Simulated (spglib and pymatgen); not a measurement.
An unreduced description of a crystal follows.

```xyz
18
Lattice="-4.7044 8.1483 6.4337 4.7044 8.1483 6.4337 4.7044 8.1483 0.0000" Properties=species:S:1:pos:R:3 pbc="T T T"
Bi     6.3985    20.3835     9.7987
Bi     2.8509    21.0961    11.4071
Bi    -3.0103     9.5191     6.5818
Bi     1.6941    12.2352     6.5818
Bi     2.8509     8.8066     4.9734
Bi     5.2419    16.9548     8.1902
Bi    -0.6192     6.8031     4.9734
Bi    -0.6968    14.9513     8.1902
Bi     0.5375     4.7996     1.7565
Bi     1.6941    17.6674     9.7987
Ce     4.6040    11.8430     4.9734
Ce    -1.2156    11.8430     8.1902
Ce     2.8094    14.9513     8.1902
Ce     3.4888     9.9114     1.7565
Ce    -0.1004     9.9114     4.9734
Ce     0.5790    14.9513    11.4071
Mn     1.6942     6.8031     3.3650
Mn     6.3986    14.9513     6.5818
```

Find the space group, the conventional cell and the occupied Wyckoff positions.

Hexagonal, point group 6/mmm, Pearson symbol hP18; the primitive cell holds 18 atoms. Sites, in one of the equivalent choices of origin:

Space group P6₃/mcm (No. 193); a = 9.409 Å, b = 9.409 Å, c = 6.434 Å, α = 90.00°, β = 90.00°, γ = 120.00°

```tsv
atom	site	symmetry	x	y	z
Ce	6g	m2m	0.3815	0.3815	0.2500
Mn	2b	-3.m	0.0000	0.0000	0.0000
Bi	6g	m2m	0.2459	0.2459	0.7500
Bi	4d	3.2	0.3333	0.6667	0.0000
```

The structure is the DFT-relaxed one (GGA, GGA+U or r2SCAN) of Materials Project entry mp-639263. By spglib and pymatgen, symprec 0.01 Å.
